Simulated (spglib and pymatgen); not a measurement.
**ZnIr in P-6m2**

```cif
data_IrZn
_chemical_formula_sum 'Zn1 Ir1'
_space_group_name_H-M_alt 'P-6m2'
_space_group_IT_number 187
_space_group_name_Hall 'P -6 2'
_cell_length_a 2.77718
_cell_length_b 2.77718
_cell_length_c 4.16386
_cell_angle_alpha 90.000
_cell_angle_beta 90.000
_cell_angle_gamma 120.000
loop_
_atom_site_label
_atom_site_type_symbol
_atom_site_symmetry_multiplicity
_atom_site_Wyckoff_symbol
_atom_site_fract_x
_atom_site_fract_y
_atom_site_fract_z
_atom_site_occupancy
Zn1 Zn 1 f 0.66667 0.33333 0.50000 1
Ir1 Ir 1 a 0.00000 0.00000 0.00000 1
```

Do the factor-group analysis of the Γ-point phonons.

Point group -6m2, 2 atoms in the primitive cell, 6 modes. Γ = 2E' + 2A2''. Acoustic: E' + A2''. IR active: E' + A2''. Raman active: E'. Silent: none. (Labels as in phonopy's character tables, standard setting.)

The structure is the DFT-relaxed one (GGA, GGA+U or r2SCAN) of Materials Project entry mp-1206819. Worked out with spglib and pymatgen to 0.01 Å.
